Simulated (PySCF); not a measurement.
H$_{4}$Cl$_{2}$GeSSi, singlet, geometry from GFN2-xTB, atoms displaced at random by about 0.08 Å a coordinate; TPSS/STO-3G, gradient by finite differences (PySCF).

The PySCF input:
```python
from pyscf import gto, scf, dft

mol = gto.M(
    atom='''
Si    1.24069179    0.74210906   -0.37832950
Cl   -0.06957758    1.77674056    0.76642257
Cl    2.78415414    0.25187289    0.75615311
S     0.08863833   -1.27130363   -0.90250941
Ge   -1.84606401   -0.80856872   -0.02825594
H     1.49689010    1.22368248   -1.65802612
H    -2.38556169    0.36696257   -0.73864466
H    -2.65817027   -1.92362254   -0.38133036
H    -1.93099107   -0.45308404    1.40748105
''',
    basis='sto-3g',
    verbose=4,
)

mf = dft.RKS(mol)
mf.xc = 'tpss'
mf.conv_tol = 1e-11
mf.kernel()
scan, done = mf.as_scanner(), []
scan.scf_summary = {}
def energy(d):
    c = mol.atom_coords()
    c[1, 0] += d
    e = scan(mol.set_geom_(c, unit='Bohr', inplace=False))
    done.append(scan.converged)
    return e
h = 0.2
fd = (energy(h) - energy(-h)) / (2 * h)
print('dE/dx =', fd)
```

### Question
Write the output that PySCF gives for this input, abridged.

### Answer

```
PySCF version 2.14.0

[INPUT] verbose = 4
[INPUT] num. atoms = 9
[INPUT] num. electrons = 100
[INPUT] charge = 0
[INPUT] spin (= nelec alpha-beta = 2S) = 0
[INPUT] symmetry False subgroup None
[INPUT] Mole.unit = angstrom
[INPUT] Symbol           X                Y                Z      unit          X                Y                Z       unit  Magmom
[...]
nuclear repulsion = 728.136317345118
number of shells = 32
number of NR pGTOs = 174
number of NR cGTOs = 58
basis = sto-3g
ecp = {}

******** <class 'pyscf.dft.rks.RKS'> ********
method = RKS
initial guess = minao
damping factor = 0
level_shift factor = 0
DIIS = <class 'pyscf.scf.diis.CDIIS'>
diis_start_cycle = 1
diis_space = 8
diis_damp = 0
SCF conv_tol = 1e-11
SCF conv_tol_grad = None
SCF max_cycles = 50
direct_scf = True
direct_scf_tol = 1e-13
XC library pyscf.dft.libxc version 7.1.2
    S. Lehtola, C. Steigemann, M. J. T. Oliveira, and M. A. L. Marques,  SoftwareX 7, 1–5 (2018)
XC functionals = tpss
    J. Tao, J. P. Perdew, V. N. Staroverov, and G. E. Scuseria,  Phys. Rev. Lett. 91, 146401 (2003)
    J. P. Perdew, J. Tao, V. N. Staroverov, and G. E. Scuseria,  J. Chem. Phys. 120, 6898 (2004)
    J. Tao, J. P. Perdew, V. N. Staroverov, and G. E. Scuseria,  Phys. Rev. Lett. 91, 146401 (2003)
    J. P. Perdew, J. Tao, V. N. Staroverov, and G. E. Scuseria,  J. Chem. Phys. 120, 6898 (2004)
radial grids:
    Treutler-Ahlrichs [JCP 102, 346 (1995); DOI:10.1063/1.469408] (M4) radial grids

becke partition: Becke, JCP 88, 2547 (1988); DOI:10.1063/1.454033
pruning grids: <function nwchem_prune>
grids dens level: 3
symmetrized grids: False
atomic radii adjust function: <function treutler_atomic_radii_adjust>
small_rho_cutoff = 0
Set gradient conv threshold to 3.16228e-06
Initial guess from minao.
tot grids = 135696
init E= -3643.16686241997
[...]
cycle= 1 E= -3645.73199971465  delta_E= -2.57  |g|= 0.613  |ddm|= 3.68
[...]
cycle= 2 E= -3618.66760334691  delta_E= 27.1  |g|= 8.52  |ddm|=  9.3
[...]
cycle= 3 E= -3645.69217104942  delta_E=  -27  |g|= 0.702  |ddm|= 8.75
[...]
cycle= 4 E= -3645.91480406463  delta_E= -0.223  |g|= 0.131  |ddm|=  1.9
[...]
cycle= 5 E= -3645.9232514144  delta_E= -0.00845  |g|= 0.0501  |ddm|= 0.481
[...]
cycle= 6 E= -3645.92465302008  delta_E= -0.0014  |g|= 0.00745  |ddm|= 0.141
[...]
cycle= 7 E= -3645.92468182888  delta_E= -2.88e-05  |g|= 0.00116  |ddm|= 0.0197
[...]
cycle= 8 E= -3645.92468253635  delta_E= -7.07e-07  |g|= 0.000212  |ddm|= 0.00323
[...]
[...]
converged SCF energy = -3645.92468256444
converged SCF energy = -3645.91785658728
[...]
   8 H     -2.658170270000  -1.923622540000  -0.381330360000 AA   -5.023213802761  -3.635119767640  -0.720609943382 Bohr
   9 H     -1.930991070000  -0.453084040000   1.407481050000 AA   -3.649044271281  -0.856204747011   2.659753710015 Bohr

******** <class 'pyscf.scf.hf.RKS_Scanner'> ********
method = RKS_Scanner
initial guess = minao
damping factor = 0
level_shift factor = 0
DIIS = <class 'pyscf.scf.diis.CDIIS'>
diis_start_cycle = 1
diis_space = 8
diis_damp = 0
SCF conv_tol = 1e-11
SCF conv_tol_grad = None
SCF max_cycles = 50
direct_scf = True
direct_scf_tol = 1e-13
XC library pyscf.dft.libxc version 7.1.2
    S. Lehtola, C. Steigemann, M. J. T. Oliveira, and M. A. L. Marques,  SoftwareX 7, 1–5 (2018)
XC functionals = tpss
    J. Tao, J. P. Perdew, V. N. Staroverov, and G. E. Scuseria,  Phys. Rev. Lett. 91, 146401 (2003)
    J. P. Perdew, J. Tao, V. N. Staroverov, and G. E. Scuseria,  J. Chem. Phys. 120, 6898 (2004)
    J. Tao, J. P. Perdew, V. N. Staroverov, and G. E. Scuseria,  Phys. Rev. Lett. 91, 146401 (2003)
    J. P. Perdew, J. Tao, V. N. Staroverov, and G. E. Scuseria,  J. Chem. Phys. 120, 6898 (2004)
radial grids:
    Treutler-Ahlrichs [JCP 102, 346 (1995); DOI:10.1063/1.469408] (M4) radial grids

becke partition: Becke, JCP 88, 2547 (1988); DOI:10.1063/1.454033
pruning grids: <function nwchem_prune>
grids dens level: 3
symmetrized grids: False
atomic radii adjust function: <function treutler_atomic_radii_adjust>
small_rho_cutoff = 0
Set gradient conv threshold to 3.16228e-06
tot grids = 135696
init E= -3645.93580657866
[...]
cycle= 1 E= -3645.92537873774  delta_E= 0.0104  |g|= 0.0402  |ddm|= 0.338
[...]
cycle= 2 E= -3645.92494499335  delta_E= 0.000434  |g|= 0.0517  |ddm|= 0.224
[...]
cycle= 3 E= -3645.92621340415  delta_E= -0.00127  |g|= 0.00892  |ddm|= 0.134
[...]
cycle= 4 E= -3645.92625619319  delta_E= -4.28e-05  |g|= 0.00208  |ddm|= 0.0296
[...]
cycle= 5 E= -3645.92625860168  delta_E= -2.41e-06  |g|= 0.000417  |ddm|= 0.00615
[...]
cycle= 6 E= -3645.92625868777  delta_E= -8.61e-08  |g|= 6.5e-05  |ddm|= 0.00112
[...]
cycle= 7 E= -3645.92625868974  delta_E= -1.97e-09  |g|= 1.33e-05  |ddm|= 0.000188
[...]
cycle= 8 E= -3645.92625868983  delta_E= -9.09e-11  |g|= 3.77e-06  |ddm|= 4.05e-05
[...]
cycle= 9 E= -3645.92625868984  delta_E= -5.46e-12  |g|= 2.74e-07  |ddm|= 1.01e-05
[...]
Extra cycle  E= -3645.92625868985  delta_E= -1.09e-11  |g|= 2.39e-07  |ddm|= 1.29e-06
converged SCF energy = -3645.92625868985
dE/dx = 0.02100525640798878
```
